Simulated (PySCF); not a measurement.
Isomers of C3H4O2. Isolated molecules, 0 K electronic values unless said otherwise. One relaxed conformer stands for each flexible species; it need not be the lowest. Strings in code marks are SMILES.

The LUMO from two functionals at the same geometries (B3LYP-D3(BJ)/def2-TZVP), both in PySCF: PBE-D3(BJ)/def2-TZVP and B3LYP-D3(BJ)/def2-TZVP. B3LYP has the VWN-RPA correlation part, as in Gaussian. 

```
species                                                    PBE-D3(BJ)/def2-TZVP (eV)  B3LYP-D3(BJ)/def2-TZVP (eV)
---------------------------------------------------------  -------------------------  ---------------------------
`O=CCC=O` (O–C–C–C torsion -70°, C–C–C–O torsion -126°)                        -2.86                        -2.02
`OC1(C=C1)O` (H–O–C–O torsion -53°, O–C–O–H torsion -53°)                      -1.15                        -0.33
`C(=C)C(=O)O` (C–C–C–O torsion 180°, O–C–O–H torsion 0°)                       -2.54                        -1.80
`OCC1=CO1`                                                                     -1.41                        -0.56
`O=C/C=C\O` (O–C–C–C torsion 0°, C–C–O–H torsion 0°)                           -2.74                        -2.03
`OC#CCO`                                                                       -0.59                        -0.08
```

Over these rows, drawn at random from the members with no instability flagged (it was tested for open shells, ions and some series alone), PBE minus B3LYP-D3(BJ): mean -0.75 eV, from -0.85 eV to -0.52 eV.
